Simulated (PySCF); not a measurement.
Isomers of C3H4O2. Isolated molecules, 0 K electronic values unless said otherwise. One relaxed conformer stands for each flexible species; it need not be the lowest. Strings in code marks are SMILES.

These are PBE-D3(BJ)/def2-TZVP // B3LYP-D3(BJ)/def2-TZVP in PySCF 2.14.0 values and carry that method's errors. All candidates: neutral, multiplicity 1. Excitations are Tamm–Dancoff values on a coarser integration grid. The basis has no diffuse functions, so Rydberg states are missing or too high.

| Property | Value |
|---|---|
| brightest of the four lowest singlets (TDA) | 5.96 eV |
| T1 excitation (TDA) | 3.88 eV |
| HOMO–LUMO gap | 4.32 eV |

Problem. Say which member has these values.
A. `O=CCC=O` (O–C–C–C torsion -70°, C–C–C–O torsion -126°)
B. `O=C=CCO`
C. `OC1=COC1` (H–O–C–C torsion 0°)
D. `O=C/C=C\O` (O–C–C–C torsion 0°, C–C–O–H torsion 0°)

Solution. C, `OC1=COC1` (H–O–C–C torsion 0°). The others give `O=CCC=O` (O–C–C–C torsion -70°, C–C–C–O torsion -126°): 5.09 eV, 3.01 eV, 3.29 eV; `O=C=CCO`: 6.35 eV, 3.31 eV, 3.57 eV; `O=C/C=C\O` (O–C–C–C torsion 0°, C–C–O–H torsion 0°): 5.52 eV, 3.15 eV, 3.45 eV
